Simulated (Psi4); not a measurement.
diethyl selenide (C4H10Se), singlet, at a GFN2-xTB geometry; R2SCAN/STO-3G (Psi4 1.11).

Input for Psi4:
```
memory 2 GB

molecule mol {
0 1
C     2.628920    0.239951   -0.514784
C     1.164019    0.578068   -0.707328
Se    0.028790   -0.458530    0.540230
C    -1.646611    0.555518    0.290448
C    -2.271901    0.360809   -1.076266
H     2.944126    0.470556    0.501081
H     2.803606   -0.819277   -0.695434
H     3.238174    0.816368   -1.209017
H     0.969307    1.632172   -0.500315
H     0.839215    0.340762   -1.721815
H    -1.409875    1.604561    0.479191
H    -2.309376    0.195954    1.079082
H    -2.468536   -0.693371   -1.259213
H    -1.617887    0.732459   -1.862158
H    -3.214180    0.903747   -1.131634
}

set {
  basis sto-3g
  reference rks
  scf_type pk
  puream true
  d_convergence 1e-8
  dft_radial_points 99
  dft_spherical_points 590
}

energy('r2scan')
print_variables()
```

Q: What does Psi4 print? Leave out banner, timings and long lists.

A: 
```
   => Loading Basis Set <=

    Name: STO-3G
    Role: ORBITAL
    Keyword: BASIS

         ---------------------------------------------------------
                                   SCF
               by Justin Turney, Rob Parrish, Andy Simmonett
                          and Daniel G. A. Smith
                              RKS Reference
         ---------------------------------------------------------

  ==> Geometry <==

    Molecular point group: c1
    Full point group: C1

    Geometry (in Angstrom), charge = 0, multiplicity = 1:

       Center              X                  Y                   Z               Mass
    ------------   -----------------  -----------------  -----------------  -----------------
         C            2.624813100237     0.316819675173    -0.606877739186    12.000000000000
         C            1.159912100237     0.654936675173    -0.799421739186    12.000000000000
         SE           0.024683100237    -0.381661324827     0.448136260814    79.916521800000
         C           -1.650717899763     0.632386675173     0.198354260814    12.000000000000
         C           -2.276007899763     0.437677675173    -1.168359739186    12.000000000000
         H            2.940019100237     0.547424675173     0.408987260814     1.007825032230
         H            2.799499100237    -0.742408324827    -0.787527739186     1.007825032230
         H            3.234067100237     0.893236675173    -1.301110739186     1.007825032230
         H            0.965200100237     1.709040675173    -0.592408739186     1.007825032230
         H            0.835108100237     0.417630675173    -1.813908739186     1.007825032230
         H           -1.413981899763     1.681429675173     0.387097260814     1.007825032230
         H           -2.313482899763     0.272822675173     0.986988260814     1.007825032230
         H           -2.472642899763    -0.616502324827    -1.351306739186     1.007825032230
         H           -1.621993899763     0.809327675173    -1.954251739186     1.007825032230
         H           -3.218286899763     0.980615675173    -1.223727739186     1.007825032230

  Running in c1 symmetry.

  Rotational constants: A =      0.17929  B =      0.06388  C =      0.05123 [cm^-1]
  Rotational constants: A =   5374.96118  B =   1915.03568  C =   1535.91252 [MHz]
  Nuclear repulsion =  356.847488020898993

  Charge       = 0
  Multiplicity = 1
  Electrons    = 68
  Nalpha       = 34
  Nbeta        = 34

  ==> Algorithm <==

[...]
   @RKS iter   5: -2531.44430522687162   -1.28743e-04   5.90601e-05 DIIS
   @RKS iter   6: -2531.44431047203534   -5.24516e-06   5.31356e-06 DIIS
   @RKS iter   7: -2531.44431052231857   -5.02832e-08   6.06769e-07 DIIS
   @RKS iter   8: -2531.44431052305345   -7.34872e-10   1.96656e-07 DIIS
   @RKS iter   9: -2531.44431052310847   -5.50244e-11   5.53386e-08 DIIS
   @RKS iter  10: -2531.44431052310983   -1.36424e-12   4.21041e-09 DIIS
  Energy and wave function converged.

  ==> Post-Iterations <==

   Electrons on quadrature grid:
      Ntotal   =   68.0000013489 ; deviation = 1.349e-06

    Orbital Energies [Eh]
    ---------------------

    Doubly Occupied:

[...]
      34A     -0.088267

    Virtual:

[...]
    Final Occupation by Irrep:
              A
    DOCC [    34 ]
    NA   [    34 ]
    NB   [    34 ]

  @RKS Final Energy: -2531.44431052310983

   => Energetics <=

    Nuclear Repulsion Energy =            356.8474880208989930
    One-Electron Energy =               -4246.0426193256607803
    Two-Electron Energy =                1471.0819030462212140
    DFT Exchange-Correlation Energy =    -113.3310822645696163
    Empirical Dispersion Energy =           0.0000000000000000
    VV10 Nonlocal Energy =                  0.0000000000000000
    Total Energy =                      -2531.4443105231098343

Computation Completed

Properties will be evaluated at   0.000000,   0.000000,   0.000000 [a0]

Properties computed using the SCF density matrix

 Multipole Moments:

 ------------------------------------------------------------------------------------
     Multipole            Electronic (a.u.)      Nuclear  (a.u.)        Total (a.u.)
 ------------------------------------------------------------------------------------

 L = 1.  Multiply by 2.5417464519 to convert [e a0] to [Debye]
 Dipole X            :          0.4170857           -0.5277498           -0.1106641
 Dipole Y            :         -9.3979337            9.8777060            0.4797723
 Dipole Z            :         11.4681863          -11.8341571           -0.3659708
 Magnitude           :                                                    0.6134840

 ------------------------------------------------------------------------------------

  Variable Map:
  ----------------------------------------------------------------------------
[...]
  Array Variable Map:
  ----------------------------------------------------------------------------
[...]
[...]
```
